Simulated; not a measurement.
# CeSnO3 (model cell, started as cubic perovskite with Ce in the octahedra): following an unstable mode, part 2 of 2

Wanted: the energy along a soft mode of CeSnO3 (model cell, started as cubic perovskite with Ce in the octahedra) and the structure at the end.

DFT PBEsol, scalar-relativistic, plane waves, PAW; PAW set soft_1.

So far, highest frequency on the path or at a solved wavevector (cm⁻¹): step 2 (phonons on a q mesh) 763. Also lowest frequency on the path (cm⁻¹): step 2 -237.

The structure was built from a prototype and need not be the compound's stable phase.

## (4) The mode frozen in, largest atomic shift 0.6 Å

The atoms are moved along the unstable eigenvector, the largest shift by 0.6 Å, with the cell fixed.

input.yaml

```yaml
crystal:
  lattice:
    - [0.0, -4.366378742, -4.366378742]
    - [0.0, -4.366378742, 4.366378742]
    - [-8.732757484, -4.366378742, 0.0]
  atoms:
    - { symbol: Sn, position: [0.75, 0.75, 0.5] }
    - { symbol: Sn, position: [0.25, 0.25, 0.5] }
    - { symbol: Sn, position: [0.5, 0.5, 0.0] }
    - { symbol: Sn, position: [0.0, 0.0, 0.0] }
    - { symbol: Ce, position: [0.375, 0.875, 0.25] }
    - { symbol: Ce, position: [0.875, 0.375, 0.25] }
    - { symbol: Ce, position: [0.125, 0.625, 0.75] }
    - { symbol: Ce, position: [0.625, 0.125, 0.75] }
    - { symbol: O, position: [0.6937068204, 0.6937068204, 0.25] }
    - { symbol: O, position: [0.0562931796, 0.0562931796, 0.25] }
    - { symbol: O, position: [0.3062931796, 0.3062931796, 0.75] }
    - { symbol: O, position: [0.9437068204, 0.9437068204, 0.75] }
    - { symbol: O, position: [0.5562931796, 0.1937068204, 0.25] }
    - { symbol: O, position: [0.1937068204, 0.5562931796, 0.25] }
    - { symbol: O, position: [0.4437068204, 0.8062931796, 0.75] }
    - { symbol: O, position: [0.8062931796, 0.4437068204, 0.75] }
    - { symbol: O, position: [0.25, 0.75, 0.5] }
    - { symbol: O, position: [0.75, 0.25, 0.5] }
    - { symbol: O, position: [0.0, 0.5, 0.0] }
    - { symbol: O, position: [0.5, 0.0, 0.0] }
kpoints:
  mp_grid: { grid: [6, 6, 6] }
hamiltonian:
  xc: pbesol
  pseudopotentials: { kind: paw, paw: { folder: soft_1 }, xc_functional: pbe }
scf:
  occupations: { method: gaussian, width: 0.02 }
output:
  forces: true
  stress: true
  eigenvalues: true
```

Run with:

```sh
> dft run input.yaml --threads 8 --pin off --max-ram 16384MiB --backend cpu --events-out ev --progress --plain --runs-dir out
```

Numbers of over 12 decimals in the logs are rounded to 6 here.

Output:

```text
[...]
Crystal: 20 atoms, lattice volume = 332.985 Å³
Basis set: ecut = 420 eV, 6517 PW (Γ), exchange–correlation on 90×90×144 points (8 copies of the dense FFT grid, shifted against one another)
Bands: 124, of which v1, the nominal top of the filled ones, is band 88 counted from 1 (87 counted from 0)
Symmetry: 16 space group operations
[...]
k-points: 30 of 216
[...]
k-point 0: bands = [... 84 lower, 7.7077, 7.7077, 7.8439, 8.4425, 10.2632, 10.2811, 10.2922, 10.3155, ... 32 higher]
  k-point 1: bands = [... 84 lower, 7.7049, 7.7049, 7.7152, 8.3281, 10.2182, 10.2937, 10.3115, 10.3139, ... 32 higher]
  k-point 2: bands = [... 84 lower, 7.6580, 7.6946, 7.6946, 8.0702, 10.1670, 10.2980, 10.3096, 10.3101, ... 32 higher]
  k-point 29: bands = [... 84 lower, 7.7951, 7.8225, 7.9403, 8.0293, 9.7631, 9.8271, 10.0237, 10.1160, ... 32 higher]
[key lines of the parts left out:]
SCF converged after 10 iterations
Free energy (F): -56483.545520 eV
Fermi energy:    9.067768 eV
P = ⅓ Tr σ = -4.7899 GPa (-47.899 kbar)
```

Wall time 7.6 s (8 threads of Intel Xeon 6975P-C (Granite Rapids), shared host); peak memory 2.4 GiB; 55 s of CPU time.

Numbers from this step:

* pressure: -4.790 GPa
* gap on the k-mesh: 1.251 eV
* energy from the undistorted cell: -129.9 meV/atom

The energy, extrapolated to zero smearing, is -129.95 meV/atom against the undistorted cell.

The run ends at a pressure of -4.79 GPa, with forces up to 0.39 eV/Å.

## (5) Energy along the mode, all amplitudes (two of the runs are shown above)

An imaginary frequency means negative curvature, so the energy should fall and then rise again as anharmonic terms take over.

This step gave:

* depth at the lowest point sampled: 129.9 meV/atom
* largest atomic shift at that point: 0.6 Å

The energy from the parent by largest atomic shift:

```tsv
largest atomic shift (Å)	energy from the parent (meV/atom)
0.000	0
0.040	-1.05
0.080	-4.15
0.140	-12.4
0.220	-29.2
0.320	-56.6
0.450	-95.3
0.600	-130
```

Displacement at unit largest shift by atom:

```tsv
atom	x (Å)	y (Å)	z (Å)	size
Sn1	0.00	0.00	0.00	0.00
Sn2	0.00	0.00	0.00	0.00
Sn3	0.00	0.00	0.00	0.00
Sn4	0.00	0.00	0.00	0.00
Ce5	0.00	0.00	0.00	0.00
Ce6	0.00	0.00	0.00	0.00
Ce7	0.00	0.00	0.00	0.00
Ce8	0.00	0.00	0.00	0.00
O9	0.00	-1.00	0.00	1.00
O10	0.00	1.00	0.00	1.00
O11	0.00	1.00	0.00	1.00
O12	0.00	-1.00	0.00	1.00
O13	0.00	0.00	1.00	1.00
O14	0.00	0.00	-1.00	1.00
O15	0.00	0.00	-1.00	1.00
O16	0.00	0.00	1.00	1.00
O17	0.00	0.00	0.00	0.00
O18	0.00	0.00	0.00	0.00
O19	0.00	0.00	0.00	0.00
O20	0.00	0.00	0.00	0.00
```

The lowest of the steps tried is the last one, at 0.6 Å, 130 meV/atom below the parent; the bottom of the well need not coincide with a step.

## (6) Relaxing from the distorted cell

Starting from the lowest point found, all atoms and the cell are let go, so that strain and other modes of the same symmetry can join in.

input.yaml, as its differences from that of step 4:

```diff
@@ -32,3 +32,3 @@
 scf:
-  occupations: { method: gaussian, width: 0.02 }
+  occupations: { method: fixed }
 output:
@@ -37 +37,6 @@
   eigenvalues: true
+relax:
+  adjacent_minimum: "off"
+  f_tol: 0.002
+  max_steps: 120
+  cell: { stress_tol: 0.03 }
```

Output:

```text
[...]
Crystal: 20 atoms, lattice volume = 332.985 Å³
Basis set: ecut = 420 eV, 6517 PW (Γ), exchange–correlation on 90×90×144 points (8 copies of the dense FFT grid, shifted against one another)
Bands: 108, of which v1, the nominal top of the filled ones, is band 88 counted from 1 (87 counted from 0)
Symmetry: 16 space group operations
[...]
k-points: 30 of 216
[...]
SCF iter   1: F=—  HF=-56491.820251 eV  |F-HF|=—  |Δ(HF+E_count)|=         —  Δρ=1.24e-1  dr2=8.61e1  ethr=3.10e-3  ⟨swp⟩=3.0  Hψ=10746  notcnv=0  defer=199
[...]
SCF iter  14: F=-56483.545520 eV  HF=-56483.545520 eV  |F-HF|=3.90e-9  |Δ(HF+E_count)|=   6.16e-8  Δρ=1.62e-6  dr2=8.87e-9  ethr=5.68e-11  ⟨swp⟩=14.7  Hψ=21617  notcnv=0
SCF 1 converged in 14 iterations: F = -56483.545520 eV  dr2 = 8.87e-9
[...]
relax step   1: F+E_penalty+E_count = -56483.54551954 eV  Δ(F+E_penalty+E_count) = +0.000e0 eV  max|allowed force component| = 3.921e-1 eV/Å  Δτ_max = 0.0000 Å  P = -4.790 GPa  Ω = 332.985 Å³  (14 SCF iters, dr2 threshold 1.00e-7 eV, accepted)
Crystal: 20 atoms, lattice volume = 301.064 Å³
Basis set: ecut = 420 eV, 5853 PW (Γ), exchange–correlation on 90×90×144 points (8 copies of the dense FFT grid, shifted against one another)
[...]
iter 1 solved again at ethr=1.83e-4 eV; its pass at ethr=3.10e-3 eV (dr2=3.22e-1 eV) is discarded
[...]
SCF iter   8: F=-56483.861369 eV  HF=-56483.861371 eV  |F-HF|=1.33e-6  |Δ(HF+E_count)|=   8.03e-6  Δρ=2.40e-5  dr2=1.92e-6  ethr=1.14e-9  ⟨swp⟩=19.1  Hψ=26060  notcnv=0
SCF 2 converged in 8 iterations: F = -56483.861369 eV  dr2 = 1.92e-6
relax step   2: F+E_penalty+E_count = -56483.86136926 eV  Δ(F+E_penalty+E_count) = -3.158e-1 eV  max|allowed force component| = 2.097e-1 eV/Å  Δτ_max = 0.1950 Å  P = +5.750 GPa  Ω = 301.064 Å³  energy of the carried Pulay correction = +5.764e-2 eV  (8 SCF iters, dr2 threshold 2.00e-6 eV, accepted)
Crystal: 20 atoms, lattice volume = 316.224 Å³
Basis set: ecut = 420 eV, 6189 PW (Γ), exchange–correlation on 90×90×144 points (8 copies of the dense FFT grid, shifted against one another)
[...]
SCF iter   8: F=-56484.098325 eV  HF=-56484.098325 eV  |F-HF|=2.44e-8  |Δ(HF+E_count)|=   2.20e-6  Δρ=6.99e-6  dr2=1.55e-7  ethr=1.14e-9  ⟨swp⟩=17.5  Hψ=23019  notcnv=0
SCF 3 converged in 8 iterations: F = -56484.098325 eV  dr2 = 1.55e-7
[...]
relax step   3: F+E_penalty+E_count = -56484.09832503 eV  Δ(F+E_penalty+E_count) = -2.370e-1 eV  max|allowed force component| = 9.254e-2 eV/Å  Δτ_max = 0.0771 Å  P = -0.203 GPa  Ω = 316.224 Å³  energy of the carried Pulay correction = +2.956e-2 eV  (8 SCF iters, dr2 threshold 2.00e-6 eV, accepted)
[...]
relax step   4: F+E_penalty+E_count = -56484.10993180 eV  Δ(F+E_penalty+E_count) = -1.161e-2 eV  max|allowed force component| = 1.584e-2 eV/Å  Δτ_max = 0.0175 Å  P = +0.038 GPa  Ω = 314.991 Å³  energy of the carried Pulay correction = +3.179e-2 eV  (7 SCF iters, dr2 threshold 5.35e-7 eV, accepted)
[...]
relax step   5: F+E_penalty+E_count = -56484.11065968 eV  Δ(F+E_penalty+E_count) = -7.279e-4 eV  max|allowed force component| = 4.876e-3 eV/Å  Δτ_max = 0.0043 Å  P = +0.011 GPa  Ω = 314.867 Å³  energy of the carried Pulay correction = +3.202e-2 eV  (6 SCF iters, dr2 threshold 1.07e-7 eV, accepted)
[...]
relax step   6: F+E_penalty+E_count = -56484.11090780 eV  Δ(F+E_penalty+E_count) = -2.481e-4 eV  max|allowed force component| = 1.317e-3 eV/Å  Δτ_max = 0.0006 Å  P = +0.027 GPa  Ω = 314.794 Å³  energy of the carried Pulay correction = +3.215e-2 eV  (6 SCF iters, dr2 threshold 3.10e-8 eV, accepted)
[...]
relax step   7: F+E_penalty+E_count = -56484.11081090 eV  Δ(F+E_penalty+E_count) = +9.691e-5 eV  max|allowed force component| = 2.535e-4 eV/Å  Δτ_max = 0.0002 Å  P = -0.000 GPa  Ω = 314.850 Å³  energy of the carried Pulay correction = +3.205e-2 eV  (6 SCF iters, dr2 threshold 3.01e-9 eV, accepted)
[...]
relax step   8: F+E_penalty+E_count = -56484.08875704 eV  Δ(F+E_penalty+E_count) = +2.205e-2 eV  max|allowed force component| = 2.440e-4 eV/Å  Δτ_max = 0.0000 Å  P = -0.142 GPa  Ω = 314.850 Å³  stress off target by 1.63e-1 GPa  SCF on the basis re-selected at this cell (its energy is not comparable with the rows above)  (8 SCF iters)
[...]
relax step   9: F+E_penalty+E_count = -56484.08971368 eV  Δ(F+E_penalty+E_count) = -9.566e-4 eV  max|allowed force component| = 7.128e-4 eV/Å  Δτ_max = 0.0011 Å  P = +0.001 GPa  Ω = 314.446 Å³  energy of the carried Pulay correction = +7.422e-4 eV  (6 SCF iters, dr2 threshold 6.68e-8 eV, accepted)
[...]
SCF iter   7: F=-56484.088817 eV  HF=-56484.088817 eV  |F-HF|=7.28e-12  |Δ(HF+E_count)|=  8.00e-11  Δρ=4.56e-8  dr2=4.41e-12  ethr=1.00e-12  ⟨swp⟩=12.7  Hψ=17176  notcnv=0
SCF 10 converged in 7 iterations: F = -56484.088817 eV  dr2 = 4.41e-12
relax step  10: F+E_penalty+E_count = -56484.08881729 eV  Δ(F+E_penalty+E_count) = +8.964e-4 eV  max|allowed force component| = 7.170e-4 eV/Å  Δτ_max = 0.0000 Å  P = -0.002 GPa  Ω = 314.446 Å³  stress off target by 2.20e-3 GPa  SCF on the basis re-selected at this cell (its energy is not comparable with the rows above)  (7 SCF iters)
[...]
SCF converged after 7 iterations
Free energy (F): -56484.088817 eV
[...]
Internal energy: -56484.088817 eV  (E = F + TS)
E sigma→0 (E₀):  -56484.088817 eV
Fermi energy:    9.531073 eV
[...]
--- Forces (eV/Å), atoms counted from 1 ---
  atom   1  Sn    -0.00000000     0.00000000     0.00000000
  atom   2  Sn     0.00000000    -0.00000000    -0.00000000
  atom   3  Sn     0.00000000     0.00000000    -0.00000000
  atom   4  Sn     0.00000000     0.00000000     0.00000000
  atom   5  Ce     0.00071697     0.00000000    -0.00000000
  atom   6  Ce     0.00071697    -0.00000000     0.00000000
  atom   7  Ce    -0.00071697     0.00000000     0.00000000
  atom   8  Ce    -0.00071697    -0.00000000     0.00000000
  atom   9  O      0.00032255     0.00011775    -0.00000000
  atom  10  O      0.00032255    -0.00011775     0.00000000
  atom  11  O     -0.00032255    -0.00011775     0.00000000
  atom  12  O     -0.00032255     0.00011775    -0.00000000
  atom  13  O      0.00032255    -0.00000000    -0.00011775
  atom  14  O      0.00032255     0.00000000     0.00011775
  atom  15  O     -0.00032255     0.00000000     0.00011775
  atom  16  O     -0.00032255    -0.00000000    -0.00011775
  atom  17  O      0.00000000     0.00000000     0.00000000
  atom  18  O     -0.00000000    -0.00000000    -0.00000000
  atom  19  O     -0.00000000     0.00000000     0.00000000
  atom  20  O      0.00000000    -0.00000000     0.00000000
  max |Σ_I F_I| component: 1.19e-18 eV/Å
--- Stress (GPa, compression-positive) ---
       -0.000677      -0.000000      -0.000000
       -0.000000      -0.002198       0.000000
       -0.000000       0.000000      -0.002198
  P = ⅓ Tr σ = -0.0017 GPa (-0.017 kbar)
--- Band table (eV; the first three rows and the last of 30) ---
  k-point 0: bands = [... 84 lower, 8.4961, 8.4961, 8.5708, 9.5311, 11.0955, 11.1234, 11.1409, 11.1639, ... 16 higher]
  k-point 1: bands = [... 84 lower, 8.4791, 8.4895, 8.4895, 9.3594, 11.0517, 11.1425, 11.1574, 11.1624, ... 16 higher]
  k-point 2: bands = [... 84 lower, 8.4685, 8.4685, 8.5903, 8.9563, 11.0050, 11.1467, 11.1582, 11.1816, ... 16 higher]
  k-point 29: bands = [... 84 lower, 8.7699, 8.8079, 8.9320, 9.1104, 10.6398, 10.6416, 10.8123, 10.9343, ... 16 higher]
--- Relaxed structure (8 steps of the walk, 8 accepted, 2 SCFs on fresh bases) ---
  F+E_penalty+E_count = -56484.08881729 eV   max|allowed force component| = 7.170e-4 eV/Å   (the final SCF, on the basis selected at the relaxed cell)
  cell:  # Å, volume = 314.4456 Å³
    - [0, -4.246386, -4.246386]
    - [0, -4.246386, 4.246386]
    - [-8.719199, -4.246386, 0]
  atoms:
    - { symbol: Sn, position: [0.750000, 0.750000, 0.5] }
    - { symbol: Sn, position: [0.250000, 0.250000, 0.5] }
    - { symbol: Sn, position: [0.500000, 0.500000, 0] }
    - { symbol: Sn, position: [-2.7040238489182523e-19, 0, 0] }
    - { symbol: Ce, position: [0.374995, 0.874995, 0.250009] }
    - { symbol: Ce, position: [0.874995, 0.374995, 0.250009] }
    - { symbol: Ce, position: [0.125005, 0.625005, 0.749991] }
    - { symbol: Ce, position: [0.625005, 0.125005, 0.749991] }
    - { symbol: O, position: [0.709662, 0.709662, 0.250214] }
    - { symbol: O, position: [0.040124, 0.040124, 0.250214] }
    - { symbol: O, position: [0.290338, 0.290338, 0.749786] }
    - { symbol: O, position: [0.959876, 0.959876, 0.749786] }
    - { symbol: O, position: [0.540124, 0.209662, 0.250214] }
    - { symbol: O, position: [0.209662, 0.540124, 0.250214] }
    - { symbol: O, position: [0.459876, 0.790338, 0.749786] }
    - { symbol: O, position: [0.790338, 0.459876, 0.749786] }
    - { symbol: O, position: [0.250000, 0.75, 0.5] }
    - { symbol: O, position: [0.75, 0.250000, 0.5] }
    - { symbol: O, position: [0.0, 0.500000, 0] }
    - { symbol: O, position: [0.500000, 0.0, 0] }
```

The job ended after 74 s (8 threads; peak memory 2.3 GiB; 9.2 min of CPU time).

Relaxation path:

```tsv
step	energy less that of the first step (eV)	largest force component (eV/Å)	pressure (GPa)	volume (Å³)
1	0.0000	0.3921	-4.79	332.98
2	-0.3158	0.2097	5.75	301.06
3	-0.5528	0.0925	-0.20	316.22
4	-0.5644	0.0158	0.04	314.99
5	-0.5651	0.0049	0.01	314.87
6	-0.5654	0.0013	0.03	314.79
7	-0.5653	0.0003	0.00	314.85
8*	-0.5432	0.0002	-0.14	314.85
9	-0.5442	0.0007	0.00	314.45
10*	-0.5433	0.0007	0.00	314.45
```

Relaxation steps marked * repeat the geometry before them on a plane-wave basis chosen anew for their cell, so energy and pressure can jump there.

The run keeps the 16 symmetry operations that it works with, so distortions that break them were not tested.

```tsv
conventional cell, symmetrised	before	after	change
a (Å)	6.175	6.005	-2.7 %
b (Å)	6.175	6.005	-2.7 %
c (Å)	17.466	17.438	-0.2 %
volume (Å³/atom)	16.65	15.72	-5.6 %
```

The atoms that moved most (Å, as changes of fractional coordinates times the final cell):

```tsv
atom	dx	dy	dz	length
O9	-0.002	-0.136	0.000	0.136
O11	0.002	0.136	0.000	0.136
O15	0.002	0.000	-0.136	0.136
O10	-0.002	0.136	0.000	0.136
O13	-0.002	0.000	0.136	0.136
O14	-0.002	0.000	-0.136	0.136
O16	0.002	0.000	0.136	0.136
O12	0.002	-0.136	0.000	0.136
```

Final coordinates:

```cif
data_structure
_symmetry_space_group_name_H-M 'P 1'
_symmetry_Int_Tables_number 1
_cell_length_a 6.0053
_cell_length_b 6.0053
_cell_length_c 9.6983
_cell_angle_alpha 71.964
_cell_angle_beta 71.964
_cell_angle_gamma 90.000
_cell_volume 314.45
loop_
_atom_site_label
_atom_site_type_symbol
_atom_site_fract_x
_atom_site_fract_y
_atom_site_fract_z
_atom_site_occupancy
Sn1 Sn 0.75000 0.75000 0.50000 1
Sn2 Sn 0.25000 0.25000 0.50000 1
Sn3 Sn 0.50000 0.50000 0.00000 1
Sn4 Sn 0.00000 0.00000 0.00000 1
Ce5 Ce 0.37500 0.87500 0.25001 1
Ce6 Ce 0.87500 0.37500 0.25001 1
Ce7 Ce 0.12500 0.62500 0.74999 1
Ce8 Ce 0.62500 0.12500 0.74999 1
O9 O 0.70966 0.70966 0.25021 1
O10 O 0.04012 0.04012 0.25021 1
O11 O 0.29034 0.29034 0.74979 1
O12 O 0.95988 0.95988 0.74979 1
O13 O 0.54012 0.20966 0.25021 1
O14 O 0.20966 0.54012 0.25021 1
O15 O 0.45988 0.79034 0.74979 1
O16 O 0.79034 0.45988 0.74979 1
O17 O 0.25000 0.75000 0.50000 1
O18 O 0.75000 0.25000 0.50000 1
O19 O 0.00000 0.50000 0.00000 1
O20 O 0.50000 0.00000 0.00000 1
```

Numbers from this step:

```
pressure          : -0.001691 GPa
gap on the k-mesh : 1.064 eV
volume per atom   : 15.72 Å³
```

The distorted start has space group I4/mcm; the relaxation ends in I4/mcm.

## (7) The phases reached

The phases reached along the modes that were followed are set side by side.

Energies are those of the first relaxation, on the mesh of the frozen mode; space group, volume and gap are those of the last relaxation. Phases, by row:

```tsv
mode frozen in	space group	energy from parent (meV/atom)	volume (Å³/atom)	gap on mesh (eV)	lowest zone-centre optical mode (cm⁻¹)	largest shift (Å)
parent	Pm-3m	0	16.65	1.189	–	–
q = (0, -0.5, -0.5), 237i cm⁻¹	P4/mbm	-157.7	15.71	1.048	-227.1	0.72
q = (0.25, -0.5, -0.5), 236i cm⁻¹	I4/mcm	-157.1	15.72	1.064	–	0.72
```

## (8) Outcome

| Quantity | Value |
| --- | --- |
| unstable mode of the parent | q = (0.25, -0.5, -0.5), 236i cm⁻¹ |
| depth at the lowest point sampled | 130 meV/atom |
| largest atomic shift at that point | 0.6 Å |
| space group reached (within 0.01 Å) | I4/mcm |
| energy gained over the parent (first relaxation, on the mesh of the frozen mode) | 157 meV/atom |
| volume per atom, phase reached | 15.7 Å³ |
| gap on the k-mesh, phase reached | 1.06 eV |

What this shows: Along this mode the structure falls into I4/mcm, 157 meV/atom below the parent. At the parent's cell the well is 129.9 meV/atom deep on the steps tried, with its lowest point at a shift of 0.6 Å. That is the last step tried, so the steps alone don't bracket the bottom of the well. Relaxing atoms and cell changes the gain by +27.17 meV/atom against the lowest step (energies at zero smearing). The modes of the phase reached were not computed on this path. Of the 2 patterns followed to their end from this parent, this one ends 0.552 meV/atom above the lowest, P4/mbm. Another end point lies within 1 meV/atom; how such a difference moves with mesh and cutoff was not tested. Each path keeps the symmetry of its pattern, so a lower phase may lie along a pattern not tried. The 4f shell is treated without a U, so valence and screening may be off. Spin-orbit coupling is left out, which can matter for the heavy elements here. The PAW files were made for PBE and serve the other functionals too. The starting cell was built on a prototype and not taken from a measurement, so the phase need not exist.

[Logs are printed without paths, hosts, clocks, repeated set-up lines and the standing remarks that a program may print on its own settings, such as how far it seeks lower states.]

[Hosts, paths, dates, database ids (printed as entryN), source tags and the programs' standing remarks are cut or masked in the printed files.]
